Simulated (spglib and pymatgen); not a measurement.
Simulated powder pattern, Fe Kα, λ = 1.93735 Å (kinematic, ideal powder, no thermal factors, no anomalous dispersion; the 14 strongest lines at most, above 1 %, up to 2θ = 90°):

```json
[
 {"2θ (°)": "14.66", "I/Imax (%)": "21"},
 {"2θ (°)": "31.75", "I/Imax (%)": "29"},
 {"2θ (°)": "40.03", "I/Imax (%)": "80"},
 {"2θ (°)": "41.17", "I/Imax (%)": "100"},
 {"2θ (°)": "42.84", "I/Imax (%)": "71"},
 {"2θ (°)": "45.00", "I/Imax (%)": "33"},
 {"2θ (°)": "50.54", "I/Imax (%)": "70"},
 {"2θ (°)": "53.84", "I/Imax (%)": "26"},
 {"2θ (°)": "57.89", "I/Imax (%)": "63"},
 {"2θ (°)": "61.78", "I/Imax (%)": "17"},
 {"2θ (°)": "73.49", "I/Imax (%)": "41"},
 {"2θ (°)": "76.19", "I/Imax (%)": "30"},
 {"2θ (°)": "86.02", "I/Imax (%)": "32"},
 {"2θ (°)": "86.39", "I/Imax (%)": "22"}
]
```

Task: Pick the candidate that matches the pattern.
(A) TiGeSb, P4/nmm, origin choice 1 (No. 129), a = b = 3.6999 Å, c = 8.2551 Å, α = β = γ = 90.00°
(B) TmSnGe, Cmcm (No. 63), a = 4.1911 Å, b = 16.2257 Å, c = 4.0297 Å, α = β = γ = 90.00°
(C) Tm(CoGe)2, I4/mmm (No. 139), a = b = 3.8950 Å, c = 9.9862 Å, α = β = γ = 90.00°
(D) TmTiGe, P4/nmm, origin choice 1 (No. 129), a = b = 4.0029 Å, c = 7.5942 Å, α = β = γ = 90.00°

Result: D, TmTiGe, P4/nmm, origin choice 1 (No. 129), a = b = 4.0029 Å, c = 7.5942 Å, α = β = γ = 90.00°

Other candidates: TmSnGe, DFT-relaxed, Materials Project mp-1025129; TiGeSb, DFT-relaxed, Materials Project mp-1076973; Tm(CoGe)2, DFT-relaxed, Materials Project mp-5983.

Coordinates from mp-15293 of the Materials Project (computed, not measured). Worked out with spglib and pymatgen to 0.01 Å.
